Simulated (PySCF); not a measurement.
Computed IR spectrum (relative IR intensity) of a molecule C2H4BF3. Geometry: PBE-D3(BJ)/def2-SVP. One conformer was computed; it need not be the lowest. Calculation: PBE-D3(BJ)/def2-SVP (PySCF 2.14.0). Frequencies are harmonic and unscaled.

Lines under 2 % of the strongest are left out, and lines within 2 cm⁻¹ are merged.

```tsv
ν (cm⁻¹)	relative intensity
520	2.5
564	7.5
847	12
890	25
1010	6.7
1058	100
1091	96
1141	81
1247	47
1323	3.1
1356	12
1391	3.0
2581	44
2921	3.4
```

Identify the compound among the candidates.
(A) CBC(F)(F)F
(B) C[C@H](F)B(F)F
(C) FCB(F)CF
(D) CB(F)C(F)F

A, CBC(F)(F)F
